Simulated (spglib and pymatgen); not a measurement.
BaCu$_{9}$Ge$_{4}$ structure problem

A powder of BaCu$_{9}$Ge$_{4}$ is tetragonal.

Simulated powder pattern, Mo Kα, λ = 0.71073 Å (kinematic, ideal powder, no thermal factors, no anomalous dispersion; the 18 strongest lines at most, above 1 %, up to 2θ = 45°):

```tsv
2θ (°)	I/Imax (%)
15.20	28
15.37	26
15.43	27
16.70	55
16.86	100
20.18	70
20.36	71
20.44	73
20.58	14
20.75	19
21.52	14
21.88	13
23.85	24
24.85	12
31.38	14
34.09	21
39.97	14
40.76	14
```

What lattice and cell parameters give these lines?

Centring I, a = b = 8.3736 Å, c = 12.0624 Å, α = β = γ = 90.00°. Lines: 15.20° (114), 15.37° (222), 15.43° (310), 16.70° (204), 16.86° (312), 20.18° (215), 20.36° (323), 20.44° (411), 20.58° (314), 20.75° (330), 21.52° (116), 21.88° (420), 23.85° (404), 24.85° (334), 31.38° (417), 34.09° (624), 39.97° (538), 40.76° (716)+(556). The structure behind the pattern has space group I4/mcm (No. 140); the lines alone need not fix it.

Structure: Materials Project mp-11145, relaxed with DFT. By spglib and pymatgen, symprec 0.01 Å.
